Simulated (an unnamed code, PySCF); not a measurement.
GeH₄Se₂, SMILES [SeH][GeH2][SeH]. Atoms are numbered in the order given.

```xyz
7

Ge     0.0000     0.0000     0.8763
Se    -1.9584    -0.0265    -0.4298
Se     1.9584     0.0265    -0.4298
H     -0.0983    -1.2681     1.7403
H      0.0983     1.2681     1.7403
H     -1.5767     1.1991    -1.1482
H      1.5767    -1.1991    -1.1482
```

Geometry optimised at PBE0-D3(BJ)/def2-SVP. This is a generated structure with no PubChem entry under its InChIKey; it may be hypothetical. The values are those of a single conformer.

Vertical ionisation energy (IE) and electron affinity (EA) in eV. Rows of orbital energies are one-electron estimates. Where ΔSCF, EOM or ADC give a negative EA the extra electron is unbound and the value depends on the basis.

| level | IE | EA |
|---|---|---|
| −ε(HOMO), −ε(LUMO), ωB97X/def2-TZVP (PySCF) | 9.18 | -0.97 |
| −ε(HOMO), −ε(LUMO), PBE/def2-TZVP (PySCF) | 5.82 | 1.85 |
| ΔSCF, PBE/def2-SVPD (unnamed code), final states of multiplicity 2 and 2 | ___ | ___ |

### Question
Fill in the missing entries. (Estimate from the structure and the level; the computed values follow.)

### Answer

- ΔSCF, PBE/def2-SVPD (unnamed code), final states of multiplicity 2 and 2, IE: 8.52
- ΔSCF, PBE/def2-SVPD (unnamed code), final states of multiplicity 2 and 2, EA: -0.17

### Question
What vertical singlet–triplet gap does ΔSCF give with PBE/def2-SVPD (unnamed code)? (An estimate is asked for; the answer gives what the named calculation found.)

### Answer
3.84 eV (triplet above singlet where positive).
